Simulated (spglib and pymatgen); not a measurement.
# Zn3S2O9 in P2₁/m

Space group P2₁/m (No. 11); a = 7.3889 Å, b = 6.6501 Å, c = 7.9243 Å, α = 90.00°, β = 117.76°, γ = 90.00°

```json
[
 {"atom": "Zn", "site": "2a", "symmetry": "-1", "x": "0.0000", "y": "0.0000", "z": "0.0000"},
 {"atom": "Zn", "site": "2e", "symmetry": "m", "x": "0.1181", "y": "0.2500", "z": "0.7431"},
 {"atom": "Zn", "site": "2e", "symmetry": "m", "x": "0.3889", "y": "0.2500", "z": "0.2232"},
 {"atom": "S", "site": "2e", "symmetry": "m", "x": "0.8419", "y": "0.2500", "z": "0.2858"},
 {"atom": "S", "site": "2e", "symmetry": "m", "x": "0.4506", "y": "0.7500", "z": "0.2998"},
 {"atom": "O", "site": "2e", "symmetry": "m", "x": "0.1230", "y": "0.2500", "z": "0.9923"},
 {"atom": "O", "site": "4f", "symmetry": "1", "x": "0.9311", "y": "0.0708", "z": "0.2418"},
 {"atom": "O", "site": "4f", "symmetry": "1", "x": "0.3212", "y": "0.5702", "z": "0.2138"},
 {"atom": "O", "site": "2e", "symmetry": "m", "x": "0.6188", "y": "0.2500", "z": "0.1663"},
 {"atom": "O", "site": "2e", "symmetry": "m", "x": "0.1136", "y": "0.7500", "z": "0.5137"},
 {"atom": "O", "site": "2e", "symmetry": "m", "x": "0.4708", "y": "0.2500", "z": "0.4947"},
 {"atom": "O", "site": "2e", "symmetry": "m", "x": "0.3794", "y": "0.2500", "z": "0.7455"}
]
```

Q: Decompose the zone-centre vibrations into irreducible representations and say which are IR or Raman active.

A: Point group 2/m, 28 atoms in the primitive cell, 84 modes. Γ = 24Ag + 15Bg + 18Au + 27Bu. Acoustic: Au + 2Bu. IR active: 17Au + 25Bu. Raman active: 24Ag + 15Bg. Silent: none. (Labels as in phonopy's character tables, standard setting.)

Q: Can this crystal be polar, piezoelectric or chiral, and how many independent tensor components has it?

A: 
- Point group = 2/m
- Centre of inversion = yes
- Chiral (Sohncke) group = no
- Spontaneous polarisation = forbidden
- Dielectric tensor = 4 independent; non-zero ε11, ε22, ε33, ε13
- Piezoelectric tensor = all zero
- Elastic tensor = 13 independent; non-zero C11, C12, C13, C15, C22, C23, C25, C33, C35, C44, C46, C55, C66

(Cartesian frame: b along y, a along x; Voigt indices.)

The structure is the DFT-relaxed one (GGA, GGA+U or r2SCAN) of Materials Project entry mp-30986. Analysis: spglib and pymatgen, 0.01 Å.
